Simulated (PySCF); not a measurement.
Gas-phase reaction: TiCl₂(OH)₂ + 2 ClO → TiO₂ + 4 Cl + H₂O₂

Energies from PySCF, thermal terms from the rigid-rotor harmonic-oscillator model, ideal gas at 1 bar. † marks an energy on the PBE0/def2-TZVP geometry and frequencies; other levels use their own. Open shells (unrestricted): ClO (multiplicity 2), Cl (multiplicity 2); the rest are closed-shell singlets. Spin-orbit splitting is ignored; it lowers the true energy and changes the entropy of ClO, Cl. B3LYP is the form with VWN-RPA correlation. TiCl₂(OH)₂: computed as isolated molecules; such fragments, hydroxides, amides, oligomers or adducts are transient or little studied in the gas.

PBE/def2-SVP gives ΔH°(298 K) = 902 kJ.

### Question
What do M06-2X/def2-TZVP†, B3LYP/def2-TZVP†, PBE0/def2-TZVP give?

### Answer
M06-2X/def2-TZVP†: 951 kJ; B3LYP/def2-TZVP†: 887 kJ; PBE0/def2-TZVP: 929 kJ. For scale, ΔH°(298 K) is 902 kJ at this level, 927 kJ at ωB97M-V/def2-TZVP†, and runs from 835 to 1098 kJ over the 14 levels computed († marks an energy on the PBE0/def2-TZVP geometry).
